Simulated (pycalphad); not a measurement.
Effect of Cu content in Al-Li-Cu

Computed with pycalphad from the COST 507 light-alloy database (1999), at 1 atm. The data set is of 1999 and partly superseded. Phase fractions are per mole of atoms.

**Question.** One of these alloys has its liquidus at 655 °C, its solidus at 590 °C, and holds fcc 0.93, ALCULI_T2 0.06, ALLI 0.01 at 252 °C. Which?
(A) Al-1.46Li-1.702Cu (wt.%)
(B) Al-1.446Li-3.371Cu (wt.%)
(C) Al-1.432Li-5.008Cu (wt.%)

**Answer.** A, Al-1.46Li-1.702Cu (wt.%). The others: Al-1.446Li-3.371Cu (wt.%), liquidus 650, solidus 549; Al-1.432Li-5.008Cu (wt.%), liquidus 646, solidus 536

Database names, with the compositions (at.%) that they take in these runs: ALCULI_T2: Al 57 Li 32 Cu 11; ALLI: Al 53 Li 47.
